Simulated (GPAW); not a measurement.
# Magnetic state of 1 ML Co on Ru(0001), fcc site, 3 substrate layers from several starts, part 2 of 2

Wanted: the moments of 1 ML Co on Ru(0001), fcc site, 3 substrate layers and the energy of each order that was tried.

GPAW 26.7.0; PBE; plane waves with GPAW's PAW setups, scalar-relativistic.

So far. Step 2 (Run 1 (ferro +)): After 29 cycles the largest moment stands at 1.81 μB.

### Step 3. Run 2 (antiferro q=(0,1/2,0) +-)

Reversing part of the moments tests the sign of the couplings between them.

The cell is doubled to 8 atoms to hold this order. Its mesh is chosen so that both cells sample the same points.

order2.py

```python
import json
import numpy as np
from ase import Atoms
from ase.parallel import paropen, parprint
from gpaw import GPAW

atoms = Atoms(['Ru', 'Ru', 'Ru', 'Ru', 'Ru', 'Ru', 'Co', 'Co'],
    cell=[[2.7058, 0.0, 0.0],
         [-2.7058, 4.686584, 0.0],
         [0.0, 0.0, 20.363879]],
    scaled_positions=[[0.0, 0.0, 0.343746],
         [0.0, 0.5, 0.343746],
         [0.666667, 0.1666665, 0.448881],
         [0.666667, 0.6666665, 0.448881],
         [0.0, 0.0, 0.554015],
         [0.0, 0.5, 0.554015],
         [0.333333, 0.3333335, 0.656254],
         [0.333333, 0.8333335, 0.656254]],
    pbc=True,
    magmoms=[0.0, 0.0, 0.0, 0.0, 0.0, 0.0, 2.0, -2.0])
atoms.calc = GPAW(mode={'name': 'pw', 'ecut': 500},
    xc='PBE',
    kpts={'size': (14, 7, 1), 'gamma': True},
    occupations={'name': 'fermi-dirac', 'width': 0.05},
    convergence={'density': 1e-05, 'energy': 1e-05},
    maxiter=250,
    symmetry={'tolerance': 1e-4},
    txt='order2.txt')
e = atoms.get_potential_energy(force_consistent=True)
res = {'free_energy': e, 'energy_sigma0': atoms.get_potential_energy(), 'fermi_energy': atoms.calc.get_fermi_level()}
res['moments'] = atoms.get_magnetic_moments().tolist()
res['total'] = atoms.get_magnetic_moment()
parprint('site moments (muB):', np.round(res['moments'], 3))
parprint(f"total moment: {res['total']:.3f} muB")
parprint(f'free energy: {e:.6f} eV')
atoms.calc.write('order2.gpw')
with paropen('results.json', 'w') as f:
    json.dump(res, f)
```

Started as:

```console
> OMP_NUM_THREADS=1 mpirun -n 4 gpaw python order2.py > order2.log
```

Numbers of over 12 decimals in the logs are rounded to 6 here.

Output:

```text
site moments (muB): [-0.005  0.005  0.02  -0.02  -0.008  0.008  1.564 -1.564]
total moment: -0.000 muB
free energy: -68.322630 eV

--- order2.txt ---
Input parameters:
  mode=PW(ecut=500),
  convergence={'density': 1e-05, 'energy': 1e-05},
  kpts=MonkhorstPack(size=(14, 7, 1), gamma=True),
  maxiter=250,
  occupations=Occupations(name='fermi-dirac', width=0.05),
  symmetry=Symmetry(tolerance=0.0001),
  xc=XC(name='PBE')

Diagonalizing LCAO Hamiltonian
Converting LCAO to pw mode

          Co
           Co

         Ru

          Ru
            Ru
              Ru

         Ru
          Ru

Atoms  # Å, Bohr magnetons
|   | symbol |         x |        y |         z |    initial magnetic moments |
|---|--------|-----------|----------|-----------|-----------------------------|
| 0 |     Ru |  0.000000 | 0.000000 |  7.000002 | ( 0.0000,  0.0000,  0.0000) |
| 1 |     Ru | -1.352900 | 2.343292 |  7.000002 | ( 0.0000,  0.0000,  0.0000) |
| 2 |     Ru |  1.352901 | 0.781097 |  9.140958 | ( 0.0000,  0.0000,  0.0000) |
| 3 |     Ru |  0.000001 | 3.124389 |  9.140958 | ( 0.0000,  0.0000,  0.0000) |
| 4 |     Ru |  0.000000 | 0.000000 | 11.281894 | ( 0.0000,  0.0000,  0.0000) |
| 5 |     Ru | -1.352900 | 2.343292 | 11.281894 | ( 0.0000,  0.0000,  0.0000) |
| 6 |     Co | -0.000001 | 1.562195 | 13.363877 | ( 0.0000,  0.0000,  2.0000) |
| 7 |     Co | -1.352901 | 3.905487 | 13.363877 | ( 0.0000,  0.0000, -2.0000) |

Unit cell  # Å
| periodic |         x |        y |         z |   lengths |     angles |
|----------|-----------|----------|-----------|-----------|------------|
|      yes |  2.705800 | 0.000000 |  0.000000 |  2.705800 |  90.000000 |
|      yes | -2.705800 | 4.686584 |  0.000000 |  5.411601 |  90.000000 |
|      yes |  0.000000 | 0.000000 | 20.363879 | 20.363879 | 119.999995 |

Number of symmetries: 1

BZ-sampling:
  Number of BZ points: 98
  Number of IBZ points: 50

  Monkhorst-Pack size: [14, 7, 1]
  Monkhorst-Pack shift: [0.035714, 0.0, 0.0]

Plane wave coefficients: 6610
Cutoff: 500.0 eV

Spin-components: 2 (collinear spins)
Bands:           73
Projectors:      48
Spin-degeneracy: 1
Datatype:        complex128

Parallelization:
  kpt:    4
  domain: 1
  band:   1

Density:
  Valence electrons: 114.0
  Components: 2
  Grid points: [ 14  28 108]
  Charge: 0.0  # |e|

Potential:
  Grid points: [ 14  28 108]

[... setups left out ...]
Reference energy: -815276.169709  # eV

eigensolver:
  PPCG
  Converge bands: occupied
  niter=2

density mixing:
  MSR1-Mixer
  Pratt-step length: 0.05
  Maximum mixing coefficient: 0.75
  Old densities: 10
  SVD Regularization: 0.005
  Good broyden scale: 1.0
  Trust region scale: 1.0
  Backstep threshold: 4.0
  History deletion threshold: 6.0
  Fourier metric: weight=20.0, sigma=0.015

occupation numbers:
  Fermi-Dirac:
    width: 0.0500  # eV

poisson solver:
  ecut: 4000.0  # eV

xc functional:
  name: PBE with 2 nearest neighbor stencil

convergence criteria:
- Maximum integral of absolute [dens]ity change: 1e-05 electrons / valence electron
- Maximum [total energy] change in last 3 cyles: 1e-05 eV / valence electron
- Maximum integral of absolute [eigenst]ate change: 4e-08 eV^2 / valence electron
maximum number of iterations: 250

SCF iterations
|iter     |      energy | eigst |  dens |  magmom |
|---------|-------------|-------|-------|---------|
|iter:   1|       0s |  -80.352700 | +0.34 |       |  +0.0000|
|iter:   2|      23s | -124.770579 | -0.43 | -0.79 |  +0.0000|
|iter:   3|      46s |  -73.747963 | -0.71 | -0.57 |  -0.0000|
|iter:   4|      70s | -109.334967 | -0.41 | -0.92 |  -0.0000|
|iter:   5|      93s |  -71.029162 | -0.44 | -0.55 |  -0.0000|
|iter:   6|     116s |  -72.826539 | -1.23 | -1.09 |  +0.0000|
|iter:   7|     139s |  -69.288143 | -1.29 | -0.95 |  +0.0000|
|iter:   8|     163s |  -69.159812 | -1.72 | -1.25 |  +0.0000|
|iter:   9|     186s |  -68.244543 | -2.39 | -1.30 |  +0.0000|
|iter:  10|     209s |  -68.248722 | -2.88 | -1.88 |  -0.0000|
[... 15 iterations left out ...]
|iter:  26|     580s |  -68.273040c| -6.69 | -3.96 |  +0.0000|
|iter:  27|     604s |  -68.273035c| -7.18 | -4.08 |  -0.0000|
|iter:  28|     627s |  -68.273051c| -7.58c| -4.45 |  -0.0000|
|iter:  29|     650s |  -68.273035c| -7.66c| -3.98 |  -0.0000|
|iter:  30|     673s |  -68.273037c| -7.87c| -4.66 |  -0.0000|
|iter:  31|     696s |  -68.273029c| -7.49c| -4.43 |  +0.0001|
|iter:  32|     719s |  -68.273037c| -7.66c| -4.07 |  -0.0000|
|iter:  33|     730s |  -68.273040c| -7.69c| -4.88 |  +0.0000|
|iter:  34|     741s |  -68.273039c| -7.62c| -4.50 |  -0.0000|
|iter:  35|     752s |  -68.273041c| -8.21c| -5.21c|  -0.0000|

Converged in 35 steps
Energy contributions relative to reference atoms: (reference = -815276.169709)

Energy contributions:
  Kinetic:         -22.411223
  Coulomb:          -0.264001
  Zero:             -0.986406
  External:          0.000000
  Xc:              -44.561821
  Entropy:          -0.099178
  Spinorbit:         0.000000
  ----------------------------
  Free energy:     -68.322630
  Extrapolated:    -68.273041

dipole moment: (-16.636207, -34.048811, 0.059690)  # |e|*Ang

Total magnetic moment: (0.000000, 0.000000, -0.000002)

Local magnetic moments
|        x |        y |         z |
|----------|----------|-----------|
| 0.000000 | 0.000000 | -0.004953 |  # Ru   0
| 0.000000 | 0.000000 |  0.004952 |  # Ru   1
| 0.000000 | 0.000000 |  0.020120 |  # Ru   2
| 0.000000 | 0.000000 | -0.020120 |  # Ru   3
| 0.000000 | 0.000000 | -0.008188 |  # Ru   4
| 0.000000 | 0.000000 |  0.008186 |  # Ru   5
| 0.000000 | 0.000000 |  1.564321 |  # Co   6
| 0.000000 | 0.000000 | -1.564321 |  # Co   7

Fermi level: 2.309
Eigenvalues  # (at kpt = [0.000, 0.000, 0.000])
| band index |      eig [eV] | occ [0-1] |      eig [eV] | occ [0-1] |
|------------|---------------|-----------|---------------|-----------|
|          0 |       -70.872 |     1.000 |       -70.872 |     1.000 |
|        ... |               |           |               |           |
|         48 |         0.884 |     1.000 |         0.884 |     1.000 |
|         49 |         1.120 |     1.000 |         1.120 |     1.000 |
|         50 |         1.573 |     1.000 |         1.573 |     1.000 |
|         51 |         1.603 |     1.000 |         1.603 |     1.000 |
|         52 |         1.750 |     1.000 |         1.750 |     1.000 |
|         53 |         1.774 |     1.000 |         1.774 |     1.000 |
|         54 |         1.863 |     1.000 |         1.863 |     1.000 |
|         55 |         2.274 |     0.668 |         2.274 |     0.668 |
|         56 |         2.388 |     0.169 |         2.388 |     0.169 |
|         57 |         2.403 |     0.131 |         2.403 |     0.131 |
|         58 |         2.751 |     0.000 |         2.751 |     0.000 |
|         59 |         2.824 |     0.000 |         2.824 |     0.000 |
|         60 |         2.947 |     0.000 |         2.947 |     0.000 |
|         61 |         3.010 |     0.000 |         3.010 |     0.000 |
|         62 |         3.335 |     0.000 |         3.335 |     0.000 |
|         63 |         3.434 |     0.000 |         3.434 |     0.000 |
|        ... |               |           |               |           |
|         72 |         7.296 |     0.000 |         7.302 |     0.000 |

No gap
No difference between direct/indirect transitions
```

Wall time 13 min (4 MPI ranks of Arm Neoverse V1, shared host); peak memory 2 GiB; 53 min of CPU time.

Spin moment in the augmentation sphere by atom:

| atom | spin moment in the augmentation sphere (μB) |
| --- | --- |
| Ru1 | 0.00 |
| Ru2 | 0.00 |
| Ru3 | 0.02 |
| Ru4 | -0.02 |
| Ru5 | -0.01 |
| Ru6 | 0.01 |
| Co7 | 1.56 |
| Co8 | -1.56 |

Numbers from this step:

```
magnetization : 0 μB
final state   : antiferromagnetic
```

It lies 123 meV a seeded atom over the first start, and its largest moment is 1.56 μB against 1.81 μB.

### Step 4. Order 3, typed as no spin polarisation

This run holds no moments, which gives a state to set the others against.

nospin.py

```python
import json
import numpy as np
from ase import Atoms
from ase.parallel import paropen, parprint
from gpaw import GPAW

atoms = Atoms(['Ru', 'Ru', 'Ru', 'Co'],
    cell=[[2.7058, 0.0, 0.0],
         [-1.3529, 2.343292, 0.0],
         [0.0, 0.0, 20.363879]],
    scaled_positions=[[0.0, 0.0, 0.343746],
         [0.666667, 0.333333, 0.448881],
         [0.0, 0.0, 0.554015],
         [0.333333, 0.666667, 0.656254]],
    pbc=True)
atoms.calc = GPAW(mode={'name': 'pw', 'ecut': 500},
    xc='PBE',
    kpts={'size': (14, 14, 1), 'gamma': True},
    occupations={'name': 'fermi-dirac', 'width': 0.05},
    convergence={'density': 1e-05, 'energy': 1e-05},
    maxiter=250,
    symmetry={'tolerance': 1e-4},
    txt='nospin.txt')
e = atoms.get_potential_energy(force_consistent=True)
res = {'free_energy': e, 'energy_sigma0': atoms.get_potential_energy(), 'fermi_energy': atoms.calc.get_fermi_level()}
parprint(f'free energy: {e:.6f} eV')
atoms.calc.write('nospin.gpw')
with paropen('results.json', 'w') as f:
    json.dump(res, f)
```

Started as:

```console
> OMP_NUM_THREADS=1 mpirun -n 4 gpaw python nospin.py > nospin.log
```

Output:

```text
free energy: -34.030440 eV

--- nospin.txt ---
Input parameters:
  mode=PW(ecut=500),
  convergence={'density': 1e-05, 'energy': 1e-05},
  kpts=MonkhorstPack(size=(14, 14, 1), gamma=True),
  maxiter=250,
  occupations=Occupations(name='fermi-dirac', width=0.05),
  symmetry=Symmetry(tolerance=0.0001),
  xc=XC(name='PBE')

Diagonalizing LCAO Hamiltonian
Converting LCAO to pw mode

        Co

       Ru

           Ru

[...]
|          0 |       -70.911 |     2.000 |
|        ... |               |           |
|         23 |         0.297 |     2.000 |
|         24 |         0.985 |     2.000 |
|         25 |         0.985 |     2.000 |
|         26 |         0.997 |     2.000 |
[...]
|         35 |         3.397 |     0.000 |
|         36 |         3.397 |     0.000 |
|         37 |         6.885 |     0.000 |
|         38 |         7.262 |     0.000 |

No gap
No difference between direct/indirect transitions

[key lines of the parts left out:]
Free energy:     -34.030440
Converged in 23 steps
dipole moment: (-8.303940, -17.035548, 0.018742)  # |e|*Ang
Fermi level: 2.202
```

It took 32 s on 4 MPI ranks; peak memory 0.83 GiB.

Read from the output:

```
final state : non-magnetic (no spin polarisation)
```

It lies 253 meV a seeded atom over the first start.

### Step 5. Energies of the orders

These are free energies at a smearing of 0.05 eV, so its entropy term is in the differences. They are divided by the number of seeded atoms, so that cells of unlike size compare. Wavevectors q in the names are fractions of the reciprocal vectors of the first run's cell.

Orders:

| start | final state | typed order kept | energy over the lowest (meV a seeded atom) | largest site moment (μB) | net moment (μB a primitive cell) | mesh matched | CPU time (s) |
| --- | --- | --- | --- | --- | --- | --- | --- |
| ferro + | ferromagnetic | yes | 0 | 1.811 | 1.817 | yes | 301.8 |
| antiferro q=(0,1/2,0) +- | antiferromagnetic | yes | 122.5 | 1.564 | 0 | yes | 3152 |
| no spin polarisation | non-magnetic | - | 253.4 | 0 | 0 | yes | 126 |

### Step 6. What came out

| Item | Value |
| --- | --- |
| lowest state found | ferromagnetic (typed ferro +) |
| largest site moment | 1.81 μB |
| next state | antiferromagnetic, 123 meV a seeded atom higher |
| energy gained by spin polarisation | 253 meV a seeded atom |

The lowest state found is ferromagnetic, reached from the start ferro +, with moments up to 1.81 μB. The next state costs 123 meV a seeded atom. This is the lowest of 3 finished starts, no proof of the ground state.

[Logs and program files are shortened in this print: banners, set-up blocks, solver, clock and traceback lines can be left out without a mark of their own.]

[Logs are printed without paths, hosts, clocks, repeated set-up lines and the standing remarks that a program may print on its own settings, such as how far it seeks lower states.]

[Hosts, paths, dates, database ids (printed as entryN), source tags and the programs' standing remarks are cut or masked in the printed files.]

[Where a cell is said to come from a database of computed structures, the database is the Materials Project.]
